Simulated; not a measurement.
**(C≡C)4 chain with isocyanide ends, between Co atomic chains**

Aim: how well does this molecule conduct, and through which levels?

Method: DFT PBE, plane waves, PAW; relaxation of a junction, electrodes held but for their tips, in the first sound run; inputs show where later runs differ.

## (1) Starting point

The cell holds 24 atoms: 12 Co, 10 C and 2 N. Its edges and angles: a = 7.000 Å, b = 7.000 Å, c = 42.213 Å, α = 90.0°, β = 90.0°, γ = 90.0°. Electrodes: Co atomic chain; the apex atoms were set 18.563 Å apart; the free molecule is [C-]#[N+]C#CC#CC#CC#C[N+]#[C-]. Regions: lower lead, 6 atoms (6 Co); bridge, 12 atoms (10 C and 2 N); upper lead, 6 atoms (6 Co). Vacuum lies along a and b. The structure is stacked along c, and the current runs across the ab planes.

## (2) Relaxation of the scattering region

The bridge and the electrodes' tips relax, while 8 atoms stay at the lead's spacing, so that the ends still repeat as a lead. A lower cutoff serves here, since only the geometry is wanted.

Input file input.yaml:

```yaml
crystal:
  lattice:
    - [7.0, 0.0, 0.0]
    - [0.0, 7.0, 0.0]
    - [0.0, 0.0, 42.2126248782]
  atoms:
    - { symbol: Co, position: [0.499995814, 0.499999749, 0.0], spin: 2.0 }
    - { symbol: Co, position: [0.499995814, 0.499999749, 0.05093263], spin: 2.0 }
    - { symbol: Co, position: [0.499995814, 0.499999749, 0.10186526], spin: 2.0 }
    - { symbol: Co, position: [0.499995814, 0.499999749, 0.15279789], spin: 2.0 }
    - { symbol: Co, position: [0.499995814, 0.499999749, 0.20373052], spin: 2.0 }
    - { symbol: Co, position: [0.499995814, 0.499999749, 0.254663149], spin: 2.0 }
    - { symbol: C, position: [0.499998232, 0.49999978, 0.300602013] }
    - { symbol: "N", position: [0.499999691, 0.499999799, 0.328322792] }
    - { symbol: C, position: [0.500001433, 0.499999794, 0.36295501] }
    - { symbol: C, position: [0.500002661, 0.499999772, 0.391387429] }
    - { symbol: C, position: [0.500003777, 0.49999978, 0.427865843] }
    - { symbol: C, position: [0.500004186, 0.49999984, 0.456294157] }
    - { symbol: C, position: [0.500004061, 0.499999994, 0.492773214] }
    - { symbol: C, position: [0.500003494, 0.500000133, 0.521201529] }
    - { symbol: C, position: [0.500002245, 0.500000251, 0.557679943] }
    - { symbol: C, position: [0.500001021, 0.500000247, 0.586112361] }
    - { symbol: "N", position: [0.499999386, 0.50000013, 0.620744578] }
    - { symbol: C, position: [0.499998041, 0.499999986, 0.648465357] }
    - { symbol: Co, position: [0.499995814, 0.499999749, 0.694404221], spin: 2.0 }
    - { symbol: Co, position: [0.499995814, 0.499999749, 0.745336851], spin: 2.0 }
    - { symbol: Co, position: [0.499995814, 0.499999749, 0.79626948], spin: 2.0 }
    - { symbol: Co, position: [0.499995814, 0.499999749, 0.84720211], spin: 2.0 }
    - { symbol: Co, position: [0.499995814, 0.499999749, 0.89813474], spin: 2.0 }
    - { symbol: Co, position: [0.499995814, 0.499999749, 0.94906737], spin: 2.0 }
magnetization:
  spin_polarized: true
kpoints:
  mp_grid: { grid: [1, 1, 1] }
scf:
  occupations: { method: fermi_dirac, width: 0.1 }
hamiltonian:
  xc: pbe
relax:
  constraints: [{ sites: [0, 1, 2, 3, 20, 21, 22, 23] }]
  f_tol: 0.07
  max_steps: 30
basis:
  ecutwfc: "340 eV"
```

The run is started by

```bash
> dft run input.yaml --threads 8 --pin off --max-ram 16384MiB --backend cpu --events-out ev --progress --plain --runs-dir out
```

Numbers of over 12 decimals in the logs are rounded to 6 here.

Output:

```text
Warning: the atoms were moved onto the symmetric positions of the space group found under crystal.symmetry.tolerance 1.0e-5 (fractional; no operation is sought that the atoms, as they stand in a round, miss by more than twice it, and no atom is moved by as much as it), and the run uses the moved positions. Before a round's move an operation carried an atom to 7.73e-5 Å from where it should land, the largest such dist [...]
Warning: basis.ecutwfc = 340 eV is below the records' recommended 420 eV, and the density's cutoff is lower with it unless basis.ecutrho_ratio is high enough to keep the records' density cutoff: compare with a run at a higher cutoff
Engine: dft, aarch64-unknown-linux-gnu
Pseudopotentials: kind: paw
Pseudopotential: Co, paw, valence charge 17, recommended cutoff 420 eV (normal), Co.paw
Pseudopotential: C, paw, valence charge 4, recommended cutoff 420 eV (normal), C.paw
Pseudopotential: N, paw, valence charge 5, recommended cutoff 420 eV (normal), N.paw
Functional definition: PBE
  parameter kappa = 0.804
  parameter beta = 0.066725
  exchange = pbe_x(kappa = kappa, mu = beta*pi^2/3)
  correlation = pbe_c(beta = beta)
Crystal: 24 atoms, lattice volume = 2068.419 Å³
Basis set: ecut = 340 eV, 29515 PW (Γ), exchange–correlation on 90×90×512 points (8 copies of the dense FFT grid, shifted against one another)
Bands: 167, of which v1, the nominal top of the filled ones, is band 127 counted from 1 (126 counted from 0)
Symmetry: 16 space group operations
Space group: P4/mmm (ITA 123), of the structure as read, at distance tolerance 1.3e-4 Å
Magnetic group: BNS 123.339 (UNI 999), of the structure as read, at distance tolerance 1.3e-4 Å
k-points: 1
Non-local potential: Co, projectors of the file, l = 0: 3, l = 1: 2, l = 2: 3, l = 3: 1
Non-local potential: C, projectors of the file, l = 0: 2, l = 1: 2, l = 2: 1
Non-local potential: N, projectors of the file, l = 0: 2, l = 1: 2, l = 2: 1
PAW form: soft (Blöchl's): semilocal exchange-correlation on the pseudo side does not see the compensation charge
PAW one-centre angular grid: Co, 590 points (default); XC on 64 Gauss nodes
PAW one-centre angular grid: C, 110 points (default); XC on 64 Gauss nodes
PAW one-centre angular grid: N, 110 points (default); XC on 64 Gauss nodes
Initial density: superposition of atomic densities (neutral atoms: chi_scale 0, normalization atom)
Starting moments: Σ|m| = 24 μB on 12 of 24 sites
Initial wavefunctions: pseudopotential atomic-orbital guess
Functional: x = pbe(κ = 0.804, μ = 0.219515), c = pbe(β = 0.066725)
SCF iter   1: F=—  HF=-64733.166329 eV  |F-HF|=—  |Δ(HF+E_count)|=         —  Δρ=3.18e-2 (↑3.18e-2 ↓1.96e-2)  dr2=4.25e1  dr2_m=3.89e0  M=26.559 μB ∫|m|=27.696 μB  β_m=0.30  ethr=3.10e-3  ⟨swp⟩=8.5  Hψ=1458  notcnv=0
Mixer restart at iter 1: flushing history
preconditioner: auto → LDOS  [metal: Δε(μ)=0.079 eV  Ē_g=5.237 eV  σ=0.100 eV  W_gap=0.19  n_scr=228 (ndim 8)  ℏωp=9.9 eV  f_vac=0.661  D(μ)=40.80/eV (n_scr^D=220)]
spin=Collinear: LDOS preconditioning applied to the charge; magnetization (m = ρ↑ − ρ↓) channel mixes plain (no charge-response kernel on spin).
SCF iter   2: F=—  HF=-64732.654164 eV  |F-HF|=—  |Δ(HF+E_count)|=   5.12e-1  Δρ=1.77e-2 (↑1.77e-2 ↓1.26e-2)  dr2=1.40e1  dr2_m=1.95e0  M=26.528 μB ∫|m|=27.674 μB  β_m=0.51  ethr=3.10e-3  ⟨swp⟩=3.0  Hψ=646  notcnv=0  defer=14
SCF iter   3: F=—  HF=-64736.570867 eV  |F-HF|=—  |Δ(HF+E_count)|=    3.92e0  Δρ=3.19e-3 (↑3.19e-3 ↓2.40e-3)  dr2=6.41e-1  dr2_m=8.71e-2  M=25.983 μB ∫|m|=27.303 μB  β_m=0.57  ethr=3.10e-3  ⟨swp⟩=4.5  Hψ=597  notcnv=0  defer=14
SCF iter   4: F=—  HF=-64737.432041 eV  |F-HF|=—  |Δ(HF+E_count)|=   8.61e-1  Δρ=1.81e-3 (↑1.81e-3 ↓1.73e-3)  dr2=1.74e-1  dr2_m=2.51e-2  M=25.894 μB ∫|m|=27.104 μB  β_m=0.61  ethr=2.52e-4  ⟨swp⟩=2.5  Hψ=594  notcnv=0  defer=16
SCF iter   5: F=—  HF=-64740.223093 eV  |F-HF|=—  |Δ(HF+E_count)|=         —  Δρ=1.54e-2 (↑1.23e-3 ↓1.54e-2)  dr2=7.53e-1  dr2_m=1.14e0  M=25.857 μB ∫|m|=27.066 μB  β_m=1.00  ethr=6.86e-5  ⟨swp⟩=2.0  Hψ=440  notcnv=0  defer=16  κ⁻¹=4.0e-3(r=3)
SCF iter   6: F=—  HF=-64738.467148 eV  |F-HF|=—  |Δ(HF+E_count)|=    1.76e0  Δρ=1.54e-3 (↑4.89e-4 ↓1.54e-3)  dr2=3.12e-2  dr2_m=1.69e-2  M=25.803 μB ∫|m|=26.865 μB  β_m=0.61  ethr=1.97e-5  ⟨swp⟩=2.5  Hψ=653  notcnv=0  defer=16
SCF iter   7: F=—  HF=-64738.478963 eV  |F-HF|=—  |Δ(HF+E_count)|=   1.18e-2  Δρ=7.32e-4 (↑3.82e-4 ↓7.32e-4)  dr2=5.08e-3  dr2_m=4.74e-3  M=25.812 μB ∫|m|=26.873 μB  β_m=0.80  ethr=1.23e-5  ⟨swp⟩=2.0  Hψ=533  notcnv=0  defer=16
SCF iter   8: F=—  HF=-64738.486840 eV  |F-HF|=—  |Δ(HF+E_count)|=   7.88e-3  Δρ=4.92e-4 (↑3.24e-4 ↓4.92e-4)  dr2=8.82e-3  dr2_m=4.90e-4  M=25.816 μB ∫|m|=26.866 μB  β_m=0.69  ethr=2.00e-6  ⟨swp⟩=2.0  Hψ=604  notcnv=0  defer=16
SCF iter   9: F=—  HF=-64738.485551 eV  |F-HF|=—  |Δ(HF+E_count)|=   1.29e-3  Δρ=7.51e-5 (↑6.72e-5 ↓7.51e-5)  dr2=2.35e-4  dr2_m=4.73e-5  M=25.816 μB ∫|m|=26.869 μB  β_m=0.72  ethr=2.00e-6  ⟨swp⟩=2.0  Hψ=530  notcnv=0  defer=16
SCF iter  10: F=—  HF=-64741.085612 eV  |F-HF|=—  |Δ(HF+E_count)|=         —  Δρ=2.00e-2 (↑7.38e-5 ↓2.00e-2)  dr2=1.19e0  dr2_m=1.90e0  M=25.739 μB ∫|m|=26.716 μB  β_m=1.00  ethr=9.24e-8  ⟨swp⟩=2.0  Hψ=493  notcnv=0  defer=16  κ⁻¹=1.1e-5(r=6)
SCF iter  11: F=—  HF=-64738.019394 eV  |F-HF|=—  |Δ(HF+E_count)|=    3.07e0  Δρ=7.64e-3 (↑6.68e-3 ↓7.64e-3)  dr2=4.80e0  dr2_m=2.74e-1  M=25.711 μB ∫|m|=27.205 μB  β_m=0.72  ethr=1.97e-5  ⟨swp⟩=3.5  Hψ=822  notcnv=0  defer=20
SCF iter  12: F=—  HF=-64738.213554 eV  |F-HF|=—  |Δ(HF+E_count)|=   1.94e-1  Δρ=5.88e-3 (↑2.54e-3 ↓5.88e-3)  dr2=4.23e-1  dr2_m=1.81e-1  M=25.661 μB ∫|m|=26.974 μB  β_m=0.76  ethr=1.97e-5  ⟨swp⟩=3.5  Hψ=901  notcnv=0  defer=13
SCF iter  13: F=—  HF=-64738.413547 eV  |F-HF|=—  |Δ(HF+E_count)|=   2.00e-1  Δρ=3.62e-3 (↑1.50e-3 ↓3.62e-3)  dr2=1.48e-1  dr2_m=6.85e-2  M=25.784 μB ∫|m|=26.900 μB  β_m=0.88  ethr=1.97e-5  ⟨swp⟩=2.5  Hψ=683  notcnv=0  defer=13
SCF iter  14: F=—  HF=-64738.509832 eV  |F-HF|=—  |Δ(HF+E_count)|=   9.63e-2  Δρ=1.98e-3 (↑1.41e-3 ↓1.98e-3)  dr2=1.52e-1  dr2_m=1.00e-2  M=25.779 μB ∫|m|=26.866 μB  β_m=0.84  ethr=1.97e-5  ⟨swp⟩=2.0  Hψ=674  notcnv=0  defer=20
SCF iter  15: F=—  HF=-64738.488868 eV  |F-HF|=—  |Δ(HF+E_count)|=   2.10e-2  Δρ=9.48e-4 (↑6.08e-4 ↓9.48e-4)  dr2=3.22e-2  dr2_m=1.88e-3  M=25.790 μB ∫|m|=26.870 μB  β_m=0.75  ethr=1.97e-5  ⟨swp⟩=2.0  Hψ=638  notcnv=0  defer=20
SCF iter  16: F=—  HF=-64738.484583 eV  |F-HF|=—  |Δ(HF+E_count)|=   4.28e-3  Δρ=2.60e-4 (↑1.54e-4 ↓2.60e-4)  dr2=2.16e-3  dr2_m=2.62e-4  M=25.814 μB ∫|m|=26.875 μB  β_m=0.72  ethr=1.27e-5  ⟨swp⟩=2.0  Hψ=504  notcnv=0  defer=19
[...]
relax step   3: F+E_penalty+E_count = -64742.14077280 eV  Δ(F+E_penalty+E_count) = -1.014e0 eV  max|allowed force component| = 1.757e0 eV/Å  Δτ_max = 0.1958 Å  (9 SCF iters, dr2 threshold 1.00e-4 eV, accepted)
[...]
relax step   4: F+E_penalty+E_count = -64742.20982132 eV  Δ(F+E_penalty+E_count) = -6.905e-2 eV  max|allowed force component| = 6.131e-1 eV/Å  Δτ_max = 0.0620 Å  (7 SCF iters, dr2 threshold 1.00e-4 eV, accepted)
[...]
relax step   5: F+E_penalty+E_count = -64742.26357533 eV  Δ(F+E_penalty+E_count) = -5.375e-2 eV  max|allowed force component| = 1.447e-1 eV/Å  Δτ_max = 0.0345 Å  (7 SCF iters, dr2 threshold 4.58e-5 eV, accepted)
SCF iter   1: F=—  HF=-64742.264428 eV  |F-HF|=—  |Δ(HF+E_count)|=         —  Δρ=2.61e-4 (↑2.34e-4 ↓2.61e-4)  dr2=2.25e-3  dr2_m=6.02e-4  M=25.872 μB ∫|m|=27.252 μB  β_m=0.65  ethr=6.05e-6  ⟨swp⟩=2.0  Hψ=615  notcnv=0  defer=21
preconditioner: auto → LDOS  [metal: Δε(μ)=0.117 eV  Ē_g=5.897 eV  σ=0.100 eV  W_gap=0.27  n_scr=132 (ndim 8)  ℏωp=10.1 eV  f_vac=0.703  D(μ)=16.05/eV (n_scr^D=58)]
spin=Collinear: LDOS preconditioning applied to the charge; magnetization (m = ρ↑ − ρ↓) channel mixes plain (no charge-response kernel on spin).
SCF iter   2: F=—  HF=-64742.264861 eV  |F-HF|=—  |Δ(HF+E_count)|=   4.33e-4  Δρ=1.00e-4 (↑9.20e-5 ↓1.00e-4)  dr2=5.05e-4  dr2_m=8.23e-5  M=25.874 μB ∫|m|=27.253 μB  β_m=0.44  ethr=8.85e-7  ⟨swp⟩=2.0  Hψ=546  notcnv=0  defer=21
SCF iter   3: F=—  HF=-64742.264843 eV  |F-HF|=—  |Δ(HF+E_count)|=   1.85e-5  Δρ=6.20e-5 (↑5.40e-5 ↓6.20e-5)  dr2=2.92e-5  dr2_m=4.53e-5  M=25.874 μB ∫|m|=27.254 μB  β_m=0.53  ethr=1.99e-7  ⟨swp⟩=2.0  Hψ=493  notcnv=0  defer=21
SCF iter   4: F=—  HF=-64742.264947 eV  |F-HF|=—  |Δ(HF+E_count)|=   1.04e-4  Δρ=2.17e-5 (↑1.58e-5 ↓2.17e-5)  dr2=3.25e-6  dr2_m=5.05e-6  M=25.874 μB ∫|m|=27.255 μB  β_m=0.59  ethr=1.15e-8  ⟨swp⟩=2.0  Hψ=562  notcnv=0  defer=21
SCF iter   5: F=—  HF=-64742.264956 eV  |F-HF|=—  |Δ(HF+E_count)|=   8.49e-6  Δρ=9.14e-6 (↑9.14e-6 ↓6.97e-6)  dr2=9.85e-7  dr2_m=9.92e-7  M=25.874 μB ∫|m|=27.255 μB  β_m=0.73  ethr=1.28e-9  ⟨swp⟩=2.0  Hψ=606  notcnv=0  defer=21
SCF iter   6: F=—  HF=-64742.264957 eV  |F-HF|=—  |Δ(HF+E_count)|=   1.41e-6  Δρ=3.95e-6 (↑3.19e-6 ↓3.95e-6)  dr2=4.04e-7  dr2_m=1.70e-7  M=25.874 μB ∫|m|=27.256 μB  β_m=0.82  ethr=3.88e-10  ⟨swp⟩=2.0  Hψ=587  notcnv=0  defer=21
SCF iter   7: F=—  HF=-64742.264957 eV  |F-HF|=—  |Δ(HF+E_count)|=   2.76e-7  Δρ=1.50e-6 (↑1.43e-6 ↓1.50e-6)  dr2=1.46e-7  dr2_m=1.31e-8  M=25.874 μB ∫|m|=27.256 μB  β_m=0.75  ethr=1.59e-10  ⟨swp⟩=2.0  Hψ=520  notcnv=0  defer=21
SCF iter   8: F=—  HF=-64742.264957 eV  |F-HF|=—  |Δ(HF+E_count)|=   5.60e-9  Δρ=7.61e-7 (↑4.74e-7 ↓7.61e-7)  dr2=8.21e-9  dr2_m=4.45e-9  M=25.874 μB ∫|m|=27.256 μB  β_m=0.85  ethr=5.74e-11  ⟨swp⟩=2.0  Hψ=494  notcnv=0  defer=21
SCF iter   9: F=-64742.264957 eV  HF=-64742.264957 eV  |F-HF|=3.96e-8  |Δ(HF+E_count)|=   2.22e-8  Δρ=1.30e-6 (↑4.45e-7 ↓1.30e-6)  dr2=4.52e-8  dr2_m=7.70e-9  M=25.874 μB ∫|m|=27.256 μB  ethr=3.23e-12  ⟨swp⟩=2.0  Hψ=999  notcnv=0
SCF 6 converged in 9 iterations: F = -64742.264957 eV  dr2 = 4.52e-8
relax step   6: F+E_penalty+E_count = -64742.26495719 eV  Δ(F+E_penalty+E_count) = -1.382e-3 eV  max|allowed force component| = 3.100e-2 eV/Å  Δτ_max = 0.0055 Å  (9 SCF iters, accepted)
SCF converged after 9 iterations
Magnetization: 25.8744 μB (139.9372 up, 114.0628 down)
Absolute magnetization: 27.2563 μB (∫|ρ↑−ρ↓|, with the PAW one-centre terms)
Spin contamination: 0.3596 ħ² per cell (⟨S²⟩ above its minimum at these occupations)
Per-site moments (μB) at R_I (Å): [(2.028277, 0.886875), (2.026165, 0.886875), (2.039767, 0.886875), (2.064980, 0.886875), (2.141477, 0.975117), (1.563406, 0.749212), (-0.032677, 0.502176), (-0.00258076, 0.502176), (-0.00268745, 0.516167), (-0.00822356, 0.516167), (-0.00340368, 0.518852), (-0.0061414, 0.518852), (-0.0061414, 0.518852), (-0.00340368, 0.518852), (-0.00822356, 0.516167), (-0.00268745, 0.516167), (-0.00258076, 0.502176), (-0.032677, 0.502176), (1.563406, 0.749212), (2.141477, 0.975117), (2.064980, 0.886875), (2.039767, 0.886875), (2.026165, 0.886875), (2.028277, 0.886875)]
Free energy (F): -64742.264957 eV
Harris-Foulkes:  -64742.264957 eV  (|F-HF|=3.96e-8)
Internal energy: -64741.717295 eV  (E = F + TS)
E sigma→0 (E₀):  -64741.991126 eV
Entropy (-TS):   -0.547662 eV (-22.819 meV/atom)
Fermi energy:    -2.501746 eV
--- Per-component energies (eV) ---
  E_band       = -7734.007557
  E_kinetic    = 6542.531112
  E_local      = -114596.113749  (includes V_loc(G=0)·N_el)
  E_nonlocal   = 5996.715908
  E_hartree    = 51829.231010
  E_xc         = -2432.252602
  E_vxc        = -3103.612652  (∫ρ·V_xc dr)
  E_paw        = -19571.200599  (= ΣΔE_a)
  E_vpaw       = -6232.023095  (= ΣTr[D̂ρ^β])
  E_aug_tail   = 0.007509  (compensation charges beyond the density's cutoff)
  E_ewald      = 7489.364115
  E_smearing   = -0.547662  (= −TS)
  E_closure    = 0.000000  (closes the sum)
  Σ components = -64742.264957   (vs F -64742.264957, Δ=0.00e0)
--- Forces (eV/Å), atoms counted from 1 ---
  atom   1  Co    -0.00000000     0.00000000     0.26410104
  atom   2  Co     0.00000000     0.00000000    -0.14030912
  atom   3  Co    -0.00000000    -0.00000000     0.41363250
  atom   4  Co    -0.00000000     0.00000000     0.83537311
  atom   5  Co    -0.00000000     0.00000000    -0.02407446
  atom   6  Co     0.00000000     0.00000000     0.01874139
  atom   7  C     -0.00000000     0.00000000    -0.03099704
  atom   8  N     -0.00000000     0.00000000    -0.00157880
  atom   9  C     -0.00000000     0.00000000     0.01433636
  atom  10  C      0.00000000     0.00000000     0.00860148
  atom  11  C      0.00000000    -0.00000000     0.00368195
  atom  12  C     -0.00000000     0.00000000    -0.00497777
  atom  13  C     -0.00000000     0.00000000     0.00497777
  atom  14  C      0.00000000     0.00000000    -0.00368195
  atom  15  C     -0.00000000     0.00000000    -0.00860148
  atom  16  C     -0.00000000     0.00000000    -0.01433636
  atom  17  N     -0.00000000     0.00000000     0.00157880
  atom  18  C     -0.00000000     0.00000000     0.03099704
  atom  19  Co    -0.00000000     0.00000000    -0.01874139
  atom  20  Co    -0.00000000     0.00000000     0.02407446
  atom  21  Co     0.00000000    -0.00000000    -0.83537311
  atom  22  Co     0.00000000     0.00000000    -0.41363250
  atom  23  Co     0.00000000     0.00000000     0.14030912
  atom  24  Co    -0.00000000     0.00000000    -0.26410104
  max |Σ_I F_I| component: 1.67e-16 eV/Å
--- Relaxed structure (6 steps of the walk, 6 accepted, 0 SCFs on fresh bases) ---
  F+E_penalty+E_count = -64742.26495719 eV   max|allowed force component| = 3.100e-2 eV/Å
  atoms:
    - { symbol: Co, position: [0.5, 0.5, 2.916666845831824e-10] }
    - { symbol: Co, position: [0.5, 0.5, 0.050933] }
    - { symbol: Co, position: [0.5, 0.5, 0.101865] }
    - { symbol: Co, position: [0.5, 0.5, 0.152798] }
    - { symbol: Co, position: [0.5, 0.5, 0.209572] }
    - { symbol: Co, position: [0.5, 0.5, 0.265572] }
    - { symbol: C, position: [0.5, 0.500000, 0.308599] }
    - { symbol: N, position: [0.5, 0.5, 0.337439] }
    - { symbol: C, position: [0.5, 0.500000, 0.367745] }
    - { symbol: C, position: [0.5, 0.500000, 0.397388] }
    - { symbol: C, position: [0.5, 0.500000, 0.428971] }
    - { symbol: C, position: [0.5, 0.500000, 0.458769] }
    - { symbol: C, position: [0.5, 0.5, 0.490299] }
    - { symbol: C, position: [0.5, 0.500000, 0.520096] }
    - { symbol: C, position: [0.5, 0.500000, 0.551679] }
    - { symbol: C, position: [0.5, 0.5, 0.581322] }
    - { symbol: N, position: [0.5, 0.5, 0.611629] }
    - { symbol: C, position: [0.5, 0.5, 0.640468] }
    - { symbol: Co, position: [0.5, 0.5, 0.683495] }
    - { symbol: Co, position: [0.5, 0.5, 0.739495] }
    - { symbol: Co, position: [0.5, 0.5, 0.796269] }
    - { symbol: Co, position: [0.5, 0.5, 0.847202] }
    - { symbol: Co, position: [0.5, 0.5, 0.898135] }
    - { symbol: Co, position: [0.5, 0.5, 0.949067] }
```

Elapsed: 37 s, on 8 threads of Arm Neoverse V2, shared host; peak memory 1.9 GiB; 4.5 min of CPU time.

Relaxation path:

```tsv
step	energy less that of the first step (eV)	largest force component (eV/Å)
1	0.0000	8.2531
2	-2.6410	4.0050
3	-3.6552	1.7574
4	-3.7243	0.6131
5	-3.7780	0.1447
6	-3.7794	0.0310
```

The run keeps the 16 symmetry operations that it works with, so distortions that break them were not tested.

The atoms that moved most (Å):

```tsv
atom	dx	dy	dz	length
Co6	0.000	0.000	0.461	0.461
Co19	0.000	0.000	-0.461	0.461
N8	0.000	0.000	0.385	0.385
N17	0.000	0.000	-0.385	0.385
C7	0.000	0.000	0.338	0.338
C18	0.000	0.000	-0.338	0.338
C15	0.000	0.000	-0.253	0.253
C10	0.000	0.000	0.253	0.253
```

This step gave:

* energy at zero smearing: -64741.9911 eV
* total moment: 25.87 μB
* absolute moment: 27.26 μB

Site moment by atom:

```tsv
atom	site moment (μB)
Co1	2.03
Co2	2.03
Co3	2.04
Co4	2.06
Co5	2.14
Co6	1.56
C7	-0.03
N8	0.00
C9	0.00
C10	-0.01
C11	0.00
C12	-0.01
C13	-0.01
C14	0.00
C15	-0.01
C16	0.00
N17	0.00
C18	-0.03
Co19	1.56
Co20	2.14
Co21	2.06
Co22	2.04
Co23	2.03
Co24	2.03
```

The largest force component on a free atom ends at 0.031 eV/Å, under the limit of 0.07. The apex atoms end 17.64 Å apart, and their nearest bridge atoms lie at 1.82 Å (Co–C) and 1.82 Å (Co–C).

(Continued in part 2 of 4.)

[Logs are printed without paths, hosts, clocks, repeated set-up lines and the standing remarks that a program may print on its own settings, such as how far it seeks lower states.]

[Hosts, paths, dates, database ids (printed as entryN), source tags and the programs' standing remarks are cut or masked in the printed files.]
